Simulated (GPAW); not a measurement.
# H-terminated Ge(111) films: ionisation potential against thickness (PBEsol, GPAW)

How thick must H-terminated Ge(111) films be for steady band edges?

All values are computed: GPAW 26.7.0, PBEsol, plane waves, scalar-relativistic unless marked; slabs or sheets with vacuum, the vacuum level from the planar mean of the electrostatic potential. 1×1 cells on a fixed bulk lattice, relaxed; L is the slab's thickness including one mean plane spacing.

```
L (Å)  planes  ionisation potential (eV)  affinity (eV)  gap (eV)
  5.6       4                       4.57           3.82      0.75
  8.9       6                       4.43           3.92      0.51
 12.2       8                       4.36           3.96      0.40
 15.4       ?                          ?              ?         ?
   22      14                       4.26           4.01      0.25
 28.5      18                       4.24           4.03      0.21
```

**Fit.** The values drift one way, so interpolate between the two neighbouring rows in 1/L. The withheld thickness lies (1/12.2 − 1/15.4) / (1/12.2 − 1/22) = 0.47 of the way from the thinner to the thicker. The gap goes from 0.75 to 0.21 eV, closing as confinement weakens.

**The withheld row.** The prediction is 4.36 + 0.47 × (4.26 − 4.36) = 4.31 eV. The run gave planes 10, ionisation potential 4.30 eV, affinity 3.97 eV, gap 0.33 eV. The miss in ionisation potential is -0.01 eV, small against the step between those rows. The mean of the shown rows would have missed by -0.07 eV.

Kohn–Sham gaps are too small, so the affinities are too large and the ionisation potentials usually too small; differences between like compounds are more trustworthy than the values.

Measured cost of this study's runs, whether or not they are used above (GPAW, PBEsol, k-mesh 6×6×1, cutoff 500 eV), all on 2 MPI ranks of Intel Xeon at 2.80GHz (Skylake/Cascade Lake), shared host:

| run | formula | atoms | wall time |
| --- | --- | --- | --- |
| relaxation | Ge2H | 6 | 1.9 min |
| SCF and bands | Ge2H | 6 | 1.9 min |
| relaxation | Ge3H | 8 | 3.9 min |
| SCF and bands | Ge3H | 8 | 3.8 min |
| relaxation | Ge4H | 10 | 6.7 min |
| SCF and bands | Ge4H | 10 | 5.8 min |
| relaxation | Ge5H | 12 | 6 min |
| SCF and bands | Ge5H | 12 | 8.3 min |
| relaxation | Ge7H | 16 | 11 min |
| SCF and bands | Ge7H | 16 | 11 min |
| relaxation | Ge9H | 20 | 18 min |
| SCF and bands | Ge9H | 20 | 18 min |

[Logs are printed without paths, hosts, clocks, repeated set-up lines and the standing remarks that a program may print on its own settings, such as how far it seeks lower states.]
